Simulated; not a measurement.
C4H8O2, charge +1, doublet, geometry from GFN2-xTB (a state made from the parent by changing its charge; the spin is typed, not shown lowest). Base run: CCSD(T)/6-31G*.

The input:
Input for the program:
```yaml
crystal:
  periodic: [false, false, false]
  atoms:
    - {symbol: C, position_ang: [2.00294028, -0.41021361, 0.16021527]}
    - {symbol: C, position_ang: [1.32017364, 0.86190136, -0.23020413]}
    - {symbol: O, position_ang: [-0.05087630, 0.69086457, -0.60976927]}
    - {symbol: C, position_ang: [-0.78972889, -0.14808163, 0.06661509]}
    - {symbol: C, position_ang: [-2.24935043, -0.06307786, -0.26890317]}
    - {symbol: O, position_ang: [-0.37360402, -0.93543874, 0.89428911]}
    - {symbol: H, position_ang: [1.30280795, -0.91414979, 0.90202511]}
    - {symbol: H, position_ang: [2.09229054, -1.13156382, -0.65348369]}
    - {symbol: H, position_ang: [2.95175194, -0.24230305, 0.66487282]}
    - {symbol: H, position_ang: [1.36509661, 1.61938280, 0.56399631]}
    - {symbol: H, position_ang: [1.78547838, 1.30016501, -1.12863804]}
    - {symbol: H, position_ang: [-2.76622045, 0.44666214, 0.54677593]}
    - {symbol: H, position_ang: [-2.66678935, -1.06607459, -0.34734458]}
    - {symbol: H, position_ang: [-2.37278055, 0.50130511, -1.19070072]}
basis:
  gaussian:
    orbitals: 6-31G*
total_charge: 1
magnetization: {spin_polarized: true, initial_magnetization: 1}
correlation: {method: ccsd_t}
```

Each row names what was changed in the base input (with any setting that the change needs).

```json
[
 {"change": "base", "ΔE vs base (kcal/mol)": "0.000", "MP2 correlation (Eh)": "-0.82739", "CC correlation without the perturbative part (Eh)": "-0.88928", "basis functions": "106", "core-seconds (rough)": "60"},
 {"change": "fitting = cc-pVTZ-JKFIT (mean field), cc-pVTZ-RIFIT (correlation)", "ΔE vs base (kcal/mol)": "0.074", "MP2 correlation (Eh)": "-0.82733", "CC correlation without the perturbative part (Eh)": "-0.88927", "basis functions": "106", "core-seconds (rough)": "60"},
 {"change": "method = rpa", "ΔE vs base (kcal/mol)": "-11.53", "MP2 correlation (Eh)": "-", "CC correlation without the perturbative part (Eh)": "-", "basis functions": "106", "core-seconds (rough)": "3"},
 {"change": "method = bccd_t", "ΔE vs base (kcal/mol)": "-0.396", "MP2 correlation (Eh)": "-0.82739", "CC correlation without the perturbative part (Eh)": "-0.88630", "basis functions": "106", "core-seconds (rough)": "90"},
 {"change": "electrons = outside_noble_gas", "ΔE vs base (kcal/mol)": "0.000", "MP2 correlation (Eh)": "-0.82739", "CC correlation without the perturbative part (Eh)": "-0.88928", "basis functions": "106", "core-seconds (rough)": "70"},
 {"change": "lower_state_search = off", "ΔE vs base (kcal/mol)": "0.000", "MP2 correlation (Eh)": "-0.82739", "CC correlation without the perturbative part (Eh)": "-0.88928", "basis functions": "106", "core-seconds (rough)": "70"},
 {"change": "method = ccsd", "ΔE vs base (kcal/mol)": "18.67", "MP2 correlation (Eh)": "-0.82739", "CC correlation without the perturbative part (Eh)": "-0.88928", "basis functions": "106", "core-seconds (rough)": "40"},
 {"change": "reference functional = pbe0", "ΔE vs base (kcal/mol)": "1.77", "MP2 correlation (Eh)": "-", "CC correlation without the perturbative part (Eh)": "-0.93083", "basis functions": "106", "core-seconds (rough)": "70"},
 {"change": "electrons = all", "ΔE vs base (kcal/mol)": "-15.40", "MP2 correlation (Eh)": "-0.85238", "CC correlation without the perturbative part (Eh)": "-0.91349", "basis functions": "106", "core-seconds (rough)": "200"},
 {"change": "method = mp2", "ΔE vs base (kcal/mol)": "57.50", "MP2 correlation (Eh)": "-0.82739", "CC correlation without the perturbative part (Eh)": "-", "basis functions": "106", "core-seconds (rough)": "3"}
]
```
